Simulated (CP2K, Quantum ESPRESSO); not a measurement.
A CP2K input for a self-consistent single point of HfPd2 (P1, 3 atoms in the cell) (DFT PBEsol, GPW, DZVP-MOLOPT-SR-GTH basis, GTH-PBE potentials (GTH_POTENTIALS)):

```
&GLOBAL
  PROJECT run
  RUN_TYPE ENERGY_FORCE
  PRINT_LEVEL MEDIUM
&END GLOBAL
&FORCE_EVAL
  METHOD Quickstep
  STRESS_TENSOR ANALYTICAL
  &DFT
    BASIS_SET_FILE_NAME BASIS_MOLOPT
    POTENTIAL_FILE_NAME GTH_POTENTIALS
    &QS
      METHOD GPW
      EPS_DEFAULT 1E-10
    &END QS
    &MGRID
      CUTOFF 500
      REL_CUTOFF 60
      NGRIDS 5
    &END MGRID
    &SCF
      SCF_GUESS ATOMIC
      EPS_SCF 1E-6
      MAX_SCF 100
      ADDED_MOS 9
      &DIAGONALIZATION
        ALGORITHM STANDARD
      &END DIAGONALIZATION
      &MIXING
        METHOD BROYDEN_MIXING
        ALPHA 0.2
        NBUFFER 10
        BETA 1
      &END MIXING
      &SMEAR ON
        METHOD FERMI_DIRAC
        ELECTRONIC_TEMPERATURE [K] 1160.45
      &END SMEAR
    &END SCF
    &KPOINTS
      SCHEME MONKHORST-PACK 6 6 8
      GAMMA_CENTERED T
    &END KPOINTS
    &XC
      &XC_FUNCTIONAL
        &PBE
          PARAMETRIZATION PBESOL
        &END PBE
      &END XC_FUNCTIONAL
    &END XC
    &PRINT
      &MO
        EIGENVALUES T
        OCCUPATION_NUMBERS T
        NDIGITS 8
        FILENAME mo
        &EACH
          QS_SCF 0
        &END EACH
        ADD_LAST NUMERIC
      &END MO
      &MULLIKEN ON
      &END MULLIKEN
    &END PRINT
  &END DFT
  &SUBSYS
    &CELL
      A 4.97611000 0.00000000 0.00000000
      B 2.65402200 4.20925700 0.00000000
      C -3.81506600 -2.10462800 2.40364000
      PERIODIC XYZ
    &END CELL
    &COORD
      Hf       0.01672957     0.03139054     0.01416465
      Pd       2.58193126     1.39217597    -0.00010816
      Pd       5.03147116     2.78569049    -0.01405649
    &END COORD
    &KIND Hf
      BASIS_SET DZVP-MOLOPT-SR-GTH-q12
      POTENTIAL GTH-PBE-q12
    &END KIND
    &KIND Pd
      BASIS_SET DZVP-MOLOPT-SR-GTH-q18
      POTENTIAL GTH-PBE-q18
    &END KIND
  &END SUBSYS
  &PRINT
    &FORCES ON
    &END FORCES
    &STRESS_TENSOR ON
    &END STRESS_TENSOR
  &END PRINT
&END FORCE_EVAL
```

Task: Write the same calculation as an input for Quantum ESPRESSO.

Result: One input that does it (others would too):

```fortran
&CONTROL
 calculation = 'scf',
 prefix = 'run',
 outdir = './work',
 pseudo_dir = './',
 tprnfor = .true.,
 tstress = .true.,
/
&SYSTEM
 ibrav = 0,
 nat = 3,
 ntyp = 2,
 ecutwfc = 40,
 ecutrho = 320,
 occupations = 'smearing',
 smearing = 'fermi-dirac',
 degauss = 0.0073499,
/
&ELECTRONS
 conv_thr = 1.0d-10,
 mixing_beta = 0.3,
/
ATOMIC_SPECIES
Hf   178.4900  hf_pbesol_v1.uspp.F.UPF
Pd   106.4200  pd_pbesol_v1.4.uspp.F.UPF
ATOMIC_POSITIONS {angstrom}
Hf    0.0237370326   -0.0037051934    0.0298111756
Pd   -0.0199995462    0.0198465795    2.9332114074
Pd   -0.0037374864   -0.0161413861    5.7511474170
K_POINTS {automatic}
6 6 8  0 0 0
CELL_PARAMETERS {angstrom}
  -1.6996300000     1.6996300000     4.3570850000
   1.6996300000    -1.6996300000     4.3570850000
   1.6996300000     1.6996300000    -4.3570850000
```

Basis settings and potentials, where a program has them, do not carry over. This input uses DFT, PBEsol, plane waves, GBRV 1.5 ultrasoft (PBESOL) pseudopotentials.

The starting cell comes from a database of computed structures (which also holds hypothetical and non-ambient phases and stackings), without a prior relaxation at this level. Its atoms were displaced at random from the sites of space group no. 139.
